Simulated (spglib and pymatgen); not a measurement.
```cif
data_Cu4Mg4Zn4
_chemical_formula_sum 'Mg4 Zn4 Cu4'
_space_group_name_H-M_alt 'Imma'
_space_group_IT_number 74
_space_group_name_Hall '-I 2b 2'
_cell_length_a 4.99506
_cell_length_b 5.05607
_cell_length_c 7.05887
_cell_angle_alpha 90.000
_cell_angle_beta 90.000
_cell_angle_gamma 90.000
loop_
_atom_site_label
_atom_site_type_symbol
_atom_site_symmetry_multiplicity
_atom_site_Wyckoff_symbol
_atom_site_fract_x
_atom_site_fract_y
_atom_site_fract_z
_atom_site_occupancy
Mg1 Mg 4 e 0.00000 0.75000 0.12685 1
Zn1 Zn 4 c 0.25000 0.25000 0.25000 1
Cu1 Cu 4 b 0.00000 0.00000 0.50000 1
```

Q: Do the factor-group analysis of the Γ-point phonons.

A: Point group mmm, 6 atoms in the primitive cell, 18 modes. Γ = Ag + B2g + B3g + 2Au + 5B1u + 4B2u + 4B3u. Acoustic: B1u + B2u + B3u. IR active: 4B1u + 3B2u + 3B3u. Raman active: Ag + B2g + B3g. Silent: 2Au. (Labels as in phonopy's character tables, standard setting.)

Coordinates from mp-1221951 of the Materials Project (computed, not measured). Worked out with spglib and pymatgen to 0.01 Å.
